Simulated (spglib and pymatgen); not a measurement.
Space group Pm-3m (No. 221); a = b = c = 5.0505 Å, α = β = γ = 90.00°

```csv
atom,site,symmetry,x,y,z
Pr,3d,4/mm.m,0.0000,0.0000,0.5000
Sn,1b,m-3m,0.5000,0.5000,0.5000
N,1a,m-3m,0.0000,0.0000,0.0000
```

The cell is strained by -2 % along [010]; perpendicular directions and fractional coordinates are kept.

What space group results, and how do the sites split?

Tetragonal, point group 4/mmm (order 16, from 48), Pearson symbol tP5. (No energy is implied.) Sites in one of the equivalent settings:

Space group P4/mmm (No. 123); a = 5.0505 Å, b = 5.0505 Å, c = 4.9495 Å, α = 90.00°, β = 90.00°, γ = 90.00°

| atom | site | symmetry | x | y | z |
|---|---|---|---|---|---|
| Pr | 2f | mmm. | 0.0000 | 0.5000 | 0.0000 |
| Pr | 1b | 4/mmm | 0.0000 | 0.0000 | 0.5000 |
| Sn | 1d | 4/mmm | 0.5000 | 0.5000 | 0.5000 |
| N | 1a | 4/mmm | 0.0000 | 0.0000 | 0.0000 |

Structure: Materials Project mp-1206822, relaxed with DFT. Worked out with spglib and pymatgen to 0.01 Å.
